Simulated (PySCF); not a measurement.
Gas-phase reaction: 2 AlF₂OH ⇌ AlF₃ + HOF + AlOH

Method: PySCF energies plus ideal-gas RRHO corrections (1 bar). S°(298 K) at PBE0/def2-TZVP differs from the NASA 1993 table for AlOH (+24 J/mol/K); whether the harmonic model or the table's entry is off was not settled. † marks an energy on the PBE0/def2-TZVP geometry and frequencies. MP2 and CCSD(T) freeze the core. All species are closed-shell singlets. B3LYP is the form with VWN-RPA correlation. AlF₂OH: computed as isolated molecules; such fragments, hydroxides, amides, oligomers or adducts are transient or little studied in the gas. MP2 isn't extrapolated to the basis-set limit; its ΔH°(298 K) is 808.1 kJ in def2-SVP and 836.7 kJ in def2-TZVPP. CCSD(T) isn't extrapolated to the basis-set limit; its ΔH°(298 K) is 759.1 kJ in def2-SVP and 791.8 kJ in def2-TZVPP. The harmonic model lacks anharmonicity and excited electronic states, which grow with temperature; levels with a mode under 35 cm⁻¹ are left out. Soft modes under 120 cm⁻¹ make the harmonic entropy rough for AlOH.

ΔH° and ΔS° at 298 K: B3LYP/def2-TZVP† 767 kJ, 146 J/K; CCSD(T)/def2-TZVPP† 792 kJ, 146 J/K; MP2/def2-TZVPP† 837 kJ, 146 J/K; PBE/def2-TZVP† 739 kJ, 146 J/K.

With the heat capacities included, give log10 K (1 bar) at 800, 1000, 1200, 1400, 1600 K from B3LYP/def2-TZVP†, CCSD(T)/def2-TZVPP†, MP2/def2-TZVPP†, PBE/def2-TZVP†.


```
T (K)  B3LYP/def2-TZVP†  CCSD(T)/def2-TZVPP†  MP2/def2-TZVPP†  PBE/def2-TZVP†
-----  ----------------  -------------------  ---------------  --------------
800               -42.6                -44.2            -47.1           -40.7
1000              -32.7                -33.9            -36.3           -31.2
1200              -26.0                -27.1            -29.1           -24.8
1400              -21.3                -22.3            -23.9           -20.3
1600              -17.8                -18.6            -20.1           -16.9
```
